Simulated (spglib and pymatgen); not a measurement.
A powder of Fe2PO5 is tetragonal.

Simulated powder pattern, Cu Kα, λ = 1.54184 Å (kinematic, ideal powder, no thermal factors, no anomalous dispersion; the 18 strongest lines at most, above 1 %, up to 2θ = 90°):

```json
[
 {"2θ (°)": "17.81", "I/Imax (%)": "31"},
 {"2θ (°)": "26.78", "I/Imax (%)": "100"},
 {"2θ (°)": "27.21", "I/Imax (%)": "27"},
 {"2θ (°)": "28.20", "I/Imax (%)": "14"},
 {"2θ (°)": "33.06", "I/Imax (%)": "6.7"},
 {"2θ (°)": "36.06", "I/Imax (%)": "22"},
 {"2θ (°)": "37.80", "I/Imax (%)": "29"},
 {"2θ (°)": "43.04", "I/Imax (%)": "33"},
 {"2θ (°)": "47.46", "I/Imax (%)": "18"},
 {"2θ (°)": "53.41", "I/Imax (%)": "6.1"},
 {"2θ (°)": "55.17", "I/Imax (%)": "28"},
 {"2θ (°)": "55.33", "I/Imax (%)": "12"},
 {"2θ (°)": "56.12", "I/Imax (%)": "33"},
 {"2θ (°)": "64.27", "I/Imax (%)": "11"},
 {"2θ (°)": "65.99", "I/Imax (%)": "6.1"},
 {"2θ (°)": "69.38", "I/Imax (%)": "13"},
 {"2θ (°)": "75.82", "I/Imax (%)": "7.5"},
 {"2θ (°)": "84.47", "I/Imax (%)": "8.3"}
]
```

Task: Assign Miller indices and find the cell.

Result: Centring I, a = b = 5.4184 Å, c = 12.6600 Å, α = β = γ = 90.00°. Lines: 17.81° (101), 26.78° (103), 27.21° (112), 28.20° (004), 33.06° (200), 36.06° (202), 37.80° (211), 43.04° (213), 47.46° (220), 53.41° (107), 55.17° (206), 55.33° (303), 56.12° (224), 64.27° (217), 65.99° (323), 69.38° (400), 75.82° (413), 84.47° (2 0 10). The structure behind the pattern has space group I4₁/amd, origin choice 1 (No. 141); the lines alone need not fix it.

Coordinates from mp-18830 of the Materials Project (computed, not measured). Analysis: spglib and pymatgen, 0.01 Å.
